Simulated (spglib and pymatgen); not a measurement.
BaSrZr2O6 in P4/mmm

Space group P4/mmm (No. 123); a = b = 4.226 Å, c = 8.452 Å, α = β = γ = 90.00°

| atom | site | symmetry | x | y | z |
|---|---|---|---|---|---|
| Ba | 1c | 4/mmm | 0.5000 | 0.5000 | 0.0000 |
| Sr | 1d | 4/mmm | 0.5000 | 0.5000 | 0.5000 |
| Zr | 2g | 4mm | 0.0000 | 0.0000 | 0.2531 |
| O | 4i | 2mm. | 0.0000 | 0.5000 | 0.2556 |
| O | 1b | 4/mmm | 0.0000 | 0.0000 | 0.5000 |
| O | 1a | 4/mmm | 0.0000 | 0.0000 | 0.0000 |

### Question
Decompose the zone-centre vibrations into irreducible representations and say which are IR or Raman active.

### Answer
Point group 4/mmm, 10 atoms in the primitive cell, 30 modes. Γ = 2A1g + B1g + 3Eg + 6A2u + B2u + 7Eu. Acoustic: A2u + Eu. IR active: 5A2u + 6Eu. Raman active: 2A1g + B1g + 3Eg. Silent: B2u. (Labels as in phonopy's character tables, standard setting.)

### Question
State what symmetry allows for the dielectric, piezoelectric and elastic tensors.

### Answer
| Quantity | Value |
|---|---|
| Point group | 4/mmm |
| Centre of inversion | yes |
| Chiral (Sohncke) group | no |
| Spontaneous polarisation | forbidden |
| Dielectric tensor | 2 independent; non-zero ε11, ε22, ε33 |
| Piezoelectric tensor | all zero |
| Elastic tensor | 6 independent; non-zero C11, C12, C13, C22, C23, C33, C44, C55, C66 |

(Cartesian frame: a along x, b in the xy plane; Voigt indices.)

Coordinates from mp-1521172 of the Materials Project (computed, not measured). Worked out with spglib and pymatgen to 0.01 Å.
